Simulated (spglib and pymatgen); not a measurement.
**Ti2Rh in I4/mmm**

Space group I4/mmm (No. 139); a = b = 3.052 Å, c = 9.816 Å, α = β = γ = 90.00°

```tsv
atom	site	symmetry	x	y	z
Ti	4e	4mm	0.0000	0.0000	0.3384
Rh	2a	4/mmm	0.0000	0.0000	0.0000
```

The cell is strained by -3 % along [100]; perpendicular directions and fractional coordinates are kept.

Question: Which space group has the crystal after this change?

Answer: Orthorhombic, point group mmm (order 8, from 16), Pearson symbol oI6. Sites in one of the equivalent settings:

Space group Immm (No. 71); a = 2.960 Å, b = 3.052 Å, c = 9.816 Å, α = 90.00°, β = 90.00°, γ = 90.00°

```json
[
 {"atom": "Ti", "site": "4i", "symmetry": "mm2", "x": "0.0000", "y": "0.0000", "z": "0.3384"},
 {"atom": "Rh", "site": "2a", "symmetry": "mmm", "x": "0.0000", "y": "0.0000", "z": "0.0000"}
]
```

The structure is the DFT-relaxed one (GGA, GGA+U or r2SCAN) of Materials Project entry mp-1018124. (spglib and pymatgen; tolerance 0.01 Å.)
